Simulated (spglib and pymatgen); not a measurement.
**Mg₂BiAsO₆ structure problem**

```
CELL_PARAMETERS angstrom
      4.00486    -6.24149     0.00000
      4.00486     6.24149     0.00000
      0.00000     0.00000     5.46790
ATOMIC_POSITIONS crystal
  Mg 0.71153 0.89625 0.25000
  Mg 0.28847 0.10375 0.75000
  Mg 0.89625 0.71153 0.75000
  Mg 0.10375 0.28847 0.25000
  Bi 0.59201 0.40799 0.25000
  Bi 0.40799 0.59201 0.75000
  As 0.19791 0.80209 0.25000
  As 0.80209 0.19791 0.75000
  O  0.88280 0.11720 0.00711
  O  0.11720 0.88280 0.99289
  O  0.11720 0.88280 0.50711
  O  0.88280 0.11720 0.49289
  O  0.44943 0.90487 0.25000
  O  0.55057 0.09513 0.75000
  O  0.90487 0.44943 0.75000
  O  0.09513 0.55057 0.25000
  O  0.32973 0.32973 0.00000
  O  0.67027 0.67027 0.00000
  O  0.67027 0.67027 0.50000
  O  0.32973 0.32973 0.50000
```

### Question
Give the reciprocal lattice vectors (with 2π) and the volume of the Brillouin zone.

### Answer
rows in 1/Å:
```
 0.7844  -0.5033   0.0000
 0.7844   0.5033   0.0000
 0.0000   0.0000   1.1491
```

Zone volume 0.9074 Å⁻³.

### Question
Reduce the Γ-centred 5×5×6 Monkhorst–Pack mesh by symmetry and time reversal: how many points are left?

### Answer
36 of 150.

The structure is the DFT-relaxed one (GGA, GGA+U or r2SCAN) of Materials Project entry mp-561518. Analysis: spglib and pymatgen, 0.01 Å.
